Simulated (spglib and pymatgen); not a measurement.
Simulated powder pattern, Cu Kα, λ = 1.54184 Å (kinematic, ideal powder, no thermal factors, no anomalous dispersion; the 14 strongest lines at most, above 1 %, up to 2θ = 90°):

```
2θ (°)  I/Imax (%)
------  ----------
18.75           22
30.85          100
36.34           12
38.02          2.8
44.19           30
48.39          5.3
54.86           40
58.50          4.9
64.27           19
67.60          4.9
72.98           18
81.31          6.3
84.37          2.8
89.44           22
```

Task: Pick the candidate that matches the pattern.
A. Ba2InOsO6, Fm-3m (No. 225), a = b = c = 8.3402 Å, α = β = γ = 90.00°
B. Ba2ScOsO6, Fm-3m (No. 225), a = b = c = 8.1985 Å, α = β = γ = 90.00°
C. Ba2ZnOsO6, Fm-3m (No. 225), a = b = c = 8.1258 Å, α = β = γ = 90.00°
D. Ba2CuOsO6, I4/m (No. 87), a = b = 5.7431 Å, c = 8.7759 Å, α = β = γ = 90.00°

Result: B, Ba2ScOsO6, Fm-3m (No. 225), a = b = c = 8.1985 Å, α = β = γ = 90.00°

Other candidates: Ba2InOsO6, DFT-relaxed, Materials Project mp-1207040; Ba2ZnOsO6, DFT-relaxed, Materials Project mp-1205691; Ba2CuOsO6, DFT-relaxed, Materials Project mp-1078741.

Coordinates from mp-1205674 of the Materials Project (computed, not measured). Worked out with spglib and pymatgen to 0.01 Å.
